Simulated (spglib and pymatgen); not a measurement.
An unreduced description of a crystal follows.

```yaml
crystal:
  lattice:
    - [-4.63038, 4.52507, 1.44441]
    - [-10.21111, -6.82755, 3.88760]
    - [-7.66142, -0.12605, 6.29881]
  atoms:
    - { symbol: Hf, position: [0.88239, 0.71265, 0.37414] }
    - { symbol: Hf, position: [0.35918, 0.66605, 0.94404] }
    - { symbol: Hf, position: [0.57986, 0.26491, 0.54575] }
    - { symbol: Hf, position: [0.07002, 0.87689, 0.62778] }
    - { symbol: Hf, position: [0.09298, 0.27803, 0.02607] }
    - { symbol: Hf, position: [0.50003, 0.83029, 0.19768] }
    - { symbol: Os, position: [0.66946, 0.27147, 0.78591] }
    - { symbol: Os, position: [0.16946, 0.27147, 0.28591] }
    - { symbol: Os, position: [0.76342, 0.52083, 0.93947] }
    - { symbol: Os, position: [0.76470, 0.02211, 0.18755] }
    - { symbol: Os, position: [0.31862, 0.52083, 0.38427] }
    - { symbol: Os, position: [0.31990, 0.02211, 0.63235] }
    - { symbol: Si, position: [0.24355, 0.60639, 0.79001] }
    - { symbol: Si, position: [0.72800, 0.32329, 0.95818] }
    - { symbol: Si, position: [0.07371, 0.93655, 0.29477] }
    - { symbol: Si, position: [0.75651, 0.60639, 0.27705] }
    - { symbol: Si, position: [0.12436, 0.21965, 0.61364] }
    - { symbol: Si, position: [0.58667, 0.93655, 0.78181] }
```

**Question.** What is the symmetry of this crystal? Give space group, standard cell and sites.

**Answer.** Orthorhombic, point group mm2, Pearson symbol oI36; the primitive cell holds 18 atoms. Sites, in one of the equivalent choices of origin:

Space group Ima2 (No. 46); a = 7.375 Å, b = 11.424 Å, c = 6.633 Å, α = 90.00°, β = 90.00°, γ = 90.00°

| atom | site | symmetry | x | y | z |
|---|---|---|---|---|---|
| Hf | 4b | m.. | 0.2500 | 0.6973 | 0.2947 |
| Hf | 4b | m.. | 0.2500 | 0.2794 | 0.2713 |
| Hf | 4b | m.. | 0.2500 | 0.0033 | 0.4165 |
| Si | 8c | 1 | 0.5065 | 0.1675 | 0.4952 |
| Si | 4b | m.. | 0.2500 | 0.0259 | 0.0063 |
| Os | 8c | 1 | 0.5276 | 0.1247 | 0.1217 |
| Os | 4a | ..2 | 0.0000 | 0.0000 | 0.7495 |

The structure is the DFT-relaxed one (GGA, GGA+U or r2SCAN) of Materials Project entry mp-1189249. (spglib and pymatgen; tolerance 0.01 Å.)
